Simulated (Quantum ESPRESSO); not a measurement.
**Quantum ESPRESSO run on HfZn (P1, 2 atoms in the cell): self-consistent single point**

Method of the run: PBEsol, GBRV 1.5 ultrasoft (PBESOL) pseudopotentials (plane waves; Quantum ESPRESSO 7.5).

Input as run:

```fortran
&CONTROL
    calculation = 'scf',
    prefix = 'pwscf',
    outdir = './tmp',
    pseudo_dir = './',
    tprnfor = .true.,
    tstress = .true.,
/
&SYSTEM
    ibrav = 0,
    nat = 2,
    ntyp = 2,
    ecutwfc = 50,
    ecutrho = 400,
    occupations = 'smearing',
    smearing = 'fermi-dirac',
    degauss = 0.0073499,
/
&ELECTRONS
    conv_thr = 1e-10,
/
ATOMIC_SPECIES
Hf   178.4900  hf_pbesol_v1.uspp.F.UPF
Zn    65.3800  zn_pbesol_v1.uspp.F.UPF
CELL_PARAMETERS {angstrom}
   3.275100000     0.000000000     0.000000000
   0.000000000     3.275100000     0.000000000
   0.000000000     0.000000000     3.275100000
ATOMIC_POSITIONS {crystal}
Hf    0.522083000    0.493434000    0.525567000
Zn   -0.022083000    0.006566000   -0.025567000
K_POINTS {automatic}
8 8 8  1 1 1
```

Output, abridged:

```
     G-vector sticks info
     --------------------
     sticks:   dense  smooth     PW     G-vecs:    dense   smooth      PW
     Sum        1217     609    185                31967    11363    1935

     bravais-lattice index     =            0
     lattice parameter (alat)  =       6.1890  a.u.
     unit-cell volume          =     237.0666 (a.u.)^3
     number of atoms/cell      =            2
     number of atomic types    =            2
     number of electrons       =        32.00
     number of Kohn-Sham states=           20
     kinetic-energy cutoff     =      50.0000  Ry
     charge density cutoff     =     400.0000  Ry
     scf convergence threshold =      1.0E-10
     mixing beta               =       0.7000
     number of iterations used =            8  plain     mixing
     Exchange-correlation= SLA  PW   PSX  PSC
                           (   1   4  10   8   0   0   0)

     crystal axes: (cart. coord. in units of alat)
               a(1) = (   1.000000   0.000000   0.000000 )
               a(2) = (   0.000000   1.000000   0.000000 )
               a(3) = (   0.000000   0.000000   1.000000 )

     reciprocal axes: (cart. coord. in units 2 pi/alat)
               b(1) = (  1.000000  0.000000  0.000000 )
               b(2) = (  0.000000  1.000000  0.000000 )
               b(3) = (  0.000000  0.000000  1.000000 )

     ./hf_pbesol_v1.uspp.F.UPF
     Pseudo is Ultrasoft + core correction, Zval = 12.0
     Using radial grid of  921 points,  8 beta functions with:
     Q(r) pseudized with  6 coefficients,  rinner =    1.200   1.200   1.200
                                                       1.200   1.200   1.200
                                                       1.200

     ./zn_pbesol_v1.uspp.F.UPF
     Pseudo is Ultrasoft, Zval = 20.0
     Using radial grid of  943 points,  6 beta functions with:
     Q(r) pseudized with  8 coefficients,  rinner =    1.100   1.100   1.100
                                                       1.100   1.100

     atomic species   valence    mass     pseudopotential
     Hf               12.00   178.49000     Hf( 1.00)
     Zn               20.00    65.38000     Zn( 1.00)

     No symmetry found

   Cartesian axes

     site n.     atom                  positions (alat units)
         1        Hf     tau(   1) = (   0.5220830   0.4934340   0.5255670  )
         2        Zn     tau(   2) = (  -0.0220830   0.0065660  -0.0255670  )

     number of k points=   256  Fermi-Dirac smearing, width (Ry)=  0.0073

     Number of k-points >= 100: set verbosity='high' to print them.

     Dense  grid:    31967 G-vectors     FFT dimensions: (  40,  40,  40)

     Smooth grid:    11363 G-vectors     FFT dimensions: (  27,  27,  27)

     Initial potential from superposition of free atoms

     starting charge      29.9999, renormalised to      32.0000

     negative rho (up, down):  1.152E-01 0.000E+00

     Self-consistent Calculation

     iteration #  1     ecut=    50.00 Ry     beta= 0.70
     Davidson diagonalization with overlap
     ethr =  1.00E-02,  avg # of iterations =  3.8

     negative rho (up, down):  9.976E-02 0.000E+00

     total energy              =    -553.17860027 Ry
     estimated scf accuracy    <      87.65720115 Ry

     iteration #  2     ecut=    50.00 Ry     beta= 0.70
     Davidson diagonalization with overlap
     ethr =  1.00E-02,  avg # of iterations =  4.3

     negative rho (up, down):  8.361E-02 0.000E+00

     total energy              =    -614.83300793 Ry
     estimated scf accuracy    <     141.30536699 Ry

     iteration #  3     ecut=    50.00 Ry     beta= 0.70
     Davidson diagonalization with overlap
     ethr =  1.00E-02,  avg # of iterations =  4.5

     negative rho (up, down):  1.020E-01 0.000E+00

     total energy              =    -622.61729476 Ry
     estimated scf accuracy    <      22.21975048 Ry

   [... 18 blocks of this kind left out ...]

     iteration # 22     ecut=    50.00 Ry     beta= 0.70
     Davidson diagonalization with overlap
     ethr =  3.16E-13,  avg # of iterations =  3.0

     negative rho (up, down):  1.138E-01 0.000E+00

     total energy              =    -619.80128595 Ry
     estimated scf accuracy    <          1.6E-10 Ry

     iteration # 23     ecut=    50.00 Ry     beta= 0.70
     Davidson diagonalization with overlap
     ethr =  3.16E-13,  avg # of iterations =  2.0

     negative rho (up, down):  1.138E-01 0.000E+00

     End of self-consistent calculation

     Number of k-points >= 100: set verbosity='high' to print the bands.

     the Fermi energy is    15.1407 ev

!    total energy              =    -619.80128595 Ry
     estimated scf accuracy    <          1.5E-11 Ry
     smearing contrib. (-TS)   =      -0.00151961 Ry
     internal energy E=F+TS    =    -619.79976634 Ry

     The total energy is F=E-TS. E is the sum of the following terms:
     one-electron contribution =    -410.01732497 Ry
     hartree contribution      =     218.05706478 Ry
     xc contribution           =    -117.02637859 Ry
     ewald contribution        =    -310.81312755 Ry

     convergence has been achieved in  23 iterations

     negative rho (up, down):  1.138E-01 0.000E+00

     Forces acting on atoms (cartesian axes, Ry/au):

     atom    1 type  1   force =    -0.02833071    0.00870567   -0.03243915
     atom    2 type  2   force =     0.02833071   -0.00870567    0.03243915

     Total force =     0.062140     Total SCF correction =     0.000001

     negative rho (up, down):  1.138E-01 0.000E+00
          total   stress  (Ry/bohr**3)                   (kbar)     P=       -4.69
  -0.00004112  -0.00002906   0.00010152           -6.05       -4.28       14.93
  -0.00002906   0.00000267  -0.00003268           -4.28        0.39       -4.81
   0.00010152  -0.00003268  -0.00005722           14.93       -4.81       -8.42

   JOB DONE.
```

The run converged in 23 iterations.

The starting cell comes from a database of computed structures (which also holds hypothetical and non-ambient phases and stackings), without a prior relaxation at this level. Its atoms were displaced at random from the sites of space group no. 221. Forces in this geometry exceed 1 eV/Å.

Cost on one core of a shared machine: roughly 5 min.
